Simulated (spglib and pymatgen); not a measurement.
```cif
data_Hf2Mo12O48Rb16
_chemical_formula_sum 'Rb16 Hf2 Mo12 O48'
_space_group_name_H-M_alt 'C2/m'
_space_group_IT_number 12
_space_group_name_Hall '-C 2y'
_cell_length_a 10.29410
_cell_length_b 19.40558
_cell_length_c 8.14437
_cell_angle_alpha 90.000
_cell_angle_beta 108.437
_cell_angle_gamma 90.000
loop_
_atom_site_label
_atom_site_type_symbol
_atom_site_symmetry_multiplicity
_atom_site_Wyckoff_symbol
_atom_site_fract_x
_atom_site_fract_y
_atom_site_fract_z
_atom_site_occupancy
Rb1 Rb 4 h 0.50000 0.16510 0.50000 1
Rb2 Rb 8 j 0.19250 0.32650 0.10990 1
Rb3 Rb 4 i 0.21310 0.00000 0.64510 1
Hf1 Hf 2 a 0.00000 0.00000 0.00000 1
Mo1 Mo 4 i 0.38300 0.00000 0.20500 1
Mo2 Mo 8 j 0.10330 0.15520 0.28510 1
O1 O 8 j 0.48990 0.27310 0.22710 1
O2 O 8 j 0.23940 0.17280 0.20240 1
O3 O 8 j 0.17290 0.14530 0.51440 1
O4 O 8 j 0.01340 0.07430 0.18800 1
O5 O 8 j 0.48050 0.07440 0.18960 1
O6 O 4 i 0.34980 0.00000 0.40500 1
O7 O 4 i 0.21100 0.00000 0.03190 1
```

Problem. How many optical modes are there at Γ, of which symmetry, and which show in IR and Raman spectra?

Solution. Point group 2/m, 39 atoms in the primitive cell, 117 modes. Γ = 30Ag + 27Bg + 27Au + 33Bu. Acoustic: Au + 2Bu. IR active: 26Au + 31Bu. Raman active: 30Ag + 27Bg. Silent: none. (Labels as in phonopy's character tables, standard setting.)

Coordinates from mp-1209493 of the Materials Project (computed, not measured). (spglib and pymatgen; tolerance 0.01 Å.)
